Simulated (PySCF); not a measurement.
Gas-phase reaction: 3 F2O + N → 3 FO + NF3

Energies from PySCF (xtb for GFN2), thermal terms from the rigid-rotor harmonic-oscillator model, ideal gas at 1 bar. Table values come from the NASA 1993 polynomials. After a fit of one offset per element over all species, the range-separated, M06-2X, PBE0/def2-QZVP and CCSD(T)/def2-TZVPP enthalpies, where run, lie to one side of the table for NF3 (-20 kJ/mol): a fault of the table's entry, another state or a shared error of the levels is possible; this was not checked at source. † marks an energy on the PBE0/def2-TZVP geometry and frequencies; other levels use their own. CCSD(T) freezes the core. 6-31G* has spherical d functions here. Open shells (unrestricted): N (multiplicity 4), FO (multiplicity 2, electronic degeneracy 4); the rest are closed-shell singlets. GFN2 has no spin-polarisation term. Spin-orbit splitting is ignored; it lowers the true energy and changes the entropy of FO. B3LYP is the form with VWN-RPA correlation. CCSD(T) isn't extrapolated to the basis-set limit; its ΔH°(298 K) is -343.9 kJ in def2-SVP and -334.6 kJ in def2-TZVPP. The harmonic model lacks anharmonicity and excited electronic states, which grow with temperature; levels with a mode under 35 cm⁻¹ are left out. The table's entry may be an old estimate for F2O, FO (not checked at source).

ΔH° and ΔS° at 298 K: table -352 kJ, 15 J/K; B3LYP/6-31G* -383 kJ, 18 J/K; B3LYP/def2-TZVP† -388 kJ, 19 J/K; BLYP/def2-TZVP† -371 kJ, 19 J/K; CCSD(T)/def2-SVP† -344 kJ, 19 J/K; GFN2-xTB -337 kJ, 18 J/K.

Question: With the heat capacities included, give log10 K at 800, 1000, 1400, 1800, 2000 K for each.

Answer: 
```csv
T (K),table,B3LYP/6-31G*,B3LYP/def2-TZVP†,BLYP/def2-TZVP†,CCSD(T)/def2-SVP†,GFN2-xTB
800,23.7,25.9,26.3,25.1,23.4,22.8
1000,19.1,20.9,21.2,20.3,18.9,18.4
1400,13.8,15.1,15.4,14.7,13.7,13.3
1800,10.9,11.9,12.1,11.6,10.8,10.5
2000,9.9,10.8,11.0,10.5,9.8,9.5
```
Ten kJ in ΔG° is worth 0.65 decades in K at 800 K and 0.26 at 2000 K. Holding ΔH° and ΔS° at their 298 K values would give 10.0 (table), 11.0 (B3LYP/6-31G*), 11.1 (B3LYP/def2-TZVP†) at 2000 K.
